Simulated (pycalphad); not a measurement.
Computed with pycalphad from the COST 507 light-alloy database (1999), at 1 atm. The database dates from 1999; later assessments differ in places, in temperatures and in the compounds included. Kinetics are ignored, which matters at the lower temperatures.

**Cu-9.3Al (at.%): equilibrium cooling sequence**

| T (K) | phases above | phases below |
|---|---|---|
| 1349.2 | liquid | fcc + liquid |
| 1347.1 | fcc + liquid | fcc |

Changes were sought between steps of 40 K, so a narrower field can be missed.
